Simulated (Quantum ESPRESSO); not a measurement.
**Electric field gradients in Rb3AsF6**

```yaml
crystal:
  lattice:
    - [0.00000, 4.64627, 4.64627]
    - [4.64627, 0.00000, 4.64627]
    - [4.64627, 4.64627, 0.00000]
  atoms:
    - { symbol: Rb, position: [0.75000, 0.75000, 0.75000] }
    - { symbol: Rb, position: [0.25000, 0.25000, 0.25000] }
    - { symbol: Rb, position: [0.50000, 0.50000, 0.50000] }
    - { symbol: As, position: [0.00000, 0.00000, 0.00000] }
    - { symbol: F, position: [0.77976, 0.22024, 0.22024] }
    - { symbol: F, position: [0.22024, 0.77976, 0.77976] }
    - { symbol: F, position: [0.22024, 0.77976, 0.22024] }
    - { symbol: F, position: [0.77976, 0.22024, 0.77976] }
    - { symbol: F, position: [0.22024, 0.22024, 0.77976] }
    - { symbol: F, position: [0.77976, 0.77976, 0.22024] }
```
Geometry: a computed entry of the Materials Project; it was not checked against measured cells. It is Rb3AsF6 in Fm-3m; whether this form has been observed was not checked. Stability against distortions was not tested. Forces on the atoms reach 0.13 eV/Å at this level.

Convention: |Vzz| is the largest principal value, η_Q = (Vxx − Vyy)/Vzz, |C_Q| = |eQVzz/h|. Cores are frozen. Against all-electron runs on small test molecules, this scheme's |Vzz| missed by −6 to +4 % (−29 % in KF) on F.

Quadrupole moments taken as inputs (sizes, barn, from the tables of PySCF and pymatgen): ⁸⁵Rb 0.276, ⁷⁵As 0.314.

Task: What do the calculations give at each independent site (field gradients by the PAW reconstruction of the field gradient on a scalar-relativistic PBE ground state (a modified build of Quantum ESPRESSO, JTH datasets), 22.5 Ha, k-mesh 4×4×4 through Γ)?

Result: 
```csv
site,site symmetry,Vzz (10²¹ V/m²),η_Q,∣C_Q∣ (MHz)
"Rb1 (atoms 1, 2)",-43m,0,–,0 (⁸⁵Rb)
Rb2 (atom 3),m-3m,0,–,0 (⁸⁵Rb)
As (atom 4),m-3m,0,–,0 (⁷⁵As)
"F (atoms 5, 6, 7, 8, 9, 10)",4mm,6.10,0.00,–
```
